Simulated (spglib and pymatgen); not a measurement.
## Rb$_{3}$HoV$_{2}$O$_{8}$: a form to analyse

A powder of Rb3HoV2O8 is trigonal.

Simulated powder pattern, Cu Kα, λ = 1.54184 Å (kinematic, ideal powder, no thermal factors, no anomalous dispersion; the 18 strongest lines at most, above 1 %, up to 2θ = 90°):

```
2θ (°)  I/Imax (%)
------  ----------
11.24           28
16.86           14
20.30          7.7
28.32           99
29.41          100
38.33          9.2
41.28           50
49.04          8.0
49.45          7.7
51.50           37
52.17           19
55.65           17
58.58          8.1
61.02           17
68.60           16
72.15          7.5
83.85          9.7
84.38          9.6
```

Task: Index the lines and give the lattice centring and cell parameters.

Result: Centring P, a = b = 6.0738 Å, c = 7.8721 Å, α = β = 90.00°, γ = 120.00°. Lines: 11.24° (0001), 16.86° (1 0 -1 0), 20.30° (0 1 -1 1)+(1 0 -1 1), 28.32° (0 1 -1 2)+(1 0 -1 2), 29.41° (1 1 -2 0), 38.33° (0 1 -1 3)+(1 0 -1 3), 41.28° (2 0 -2 2)+(0 2 -2 2), 49.04° (2 0 -2 3)+(0 2 -2 3), 49.45° (1 0 -1 4)+(0 1 -1 4), 51.50° (1 2 -3 2)+(2 1 -3 2), 52.17° (3 0 -3 0), 55.65° (1 1 -2 4), 58.58° (0 2 -2 4)+(2 0 -2 4), 61.02° (2 2 -4 0), 68.60° (3 1 -4 2)+(1 3 -4 2), 72.15° (3 0 -3 4)+(0 3 -3 4), 83.85° (2 3 -5 2)+(3 2 -5 2), 84.38° (4 1 -5 0). The structure behind the pattern has space group P-3m1 (No. 164); the lines alone need not fix it.

The structure is the DFT-relaxed one (GGA, GGA+U or r2SCAN) of Materials Project entry mp-1209368. (spglib and pymatgen; tolerance 0.01 Å.)
